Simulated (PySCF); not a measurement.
Series formyl-X, proton added: substituent effects on one reactive site. Gas-phase values, no solvent. One relaxed conformer stands for each flexible species; it need not be the lowest. The site is fixed along the series; a substituent can offer a better one. Strings in code marks are SMILES.

The four lowest singlet excitations (Tamm–Dancoff). Computed with TPSSh-D3(BJ)/def2-TZVP in PySCF 2.14.0. Excitations are Tamm–Dancoff values on a coarser integration grid. The basis has no diffuse functions, so Rydberg states are missing or too high.

```
state  energy (eV)  wavelength (nm)  oscillator strength
-----  -----------  ---------------  -------------------
S1            3.60              345                0.000
S2            5.57              223                0.162
S3            6.46              192                0.004
S4            7.33              169                0.000
```

Q: Say which member gives these states.
(A) `[H]/[O+]=C/N`
(B) `[H]/[O+]=C\C(C)=O` (O–C–C–O torsion 0°)
(C) `[H]/[O+]=C\CC` (C–C–C–O torsion 110°)
(D) `[H]/[O+]=C\C#C`

A: D, `[H]/[O+]=C\C#C`
